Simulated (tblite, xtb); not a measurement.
Br3Si (SMILES Br[Si](Br)Br), doublet, at a GFN2-xTB geometry. Base run: xtb with GFN1-xTB.

Geometry (Å):
```xyz
4

Br     1.9669    -0.7124    -0.0869
Si    -0.0086    -0.0161     0.7082
Br    -1.6002    -1.3425    -0.1445
Br    -0.3633     2.0613    -0.0519
```
Charge 0, spin multiplicity 2.
All else is at xtb's defaults.
Base energy -13.59221 Eh.

Programs used: tblite, xtb; a row that names a program was run with it.

The base run was repeated with changes; each row names its change, and settings that it needs were set with it.

| change | ΔE vs base (kJ/mol) | dipole (D) | G_solv (kcal/mol) | SCF cycles |
|---|---|---|---|---|
| base | 0.00 | 2.03 | - | 10 |
| etemp = 3000 | -0.51 | 2.01 | - | 10 |
| acc = 1000 | 0.01 | 2.05 | - | 6 |
| gbsa = methanol | -20.39 | 2.06 | -4.88 | 9 |
| acc = 0.1 | 0.00 | 2.03 | - | 10 |
| acc = 30 | 0.00 | 2.03 | - | 9 |
| gbsa = acetonitrile | -24.87 | 2.05 | -5.95 | 9 |
| program = tblite; method = gfn1; option = (--alpb, water) | -8.90 | - | - | - |
| program = tblite; method = gfn1; option = (--guess, eeq) | 0.00 | - | - | - |
| etemp = 1000 | 0.00 | 2.03 | - | 10 |
| alpb = dmf | -25.32 | 2.04 | -6.05 | 9 |

ALPB and GBSA are two models with their own fitted parameters for each solvent, which aren't always the measured dielectric constant.
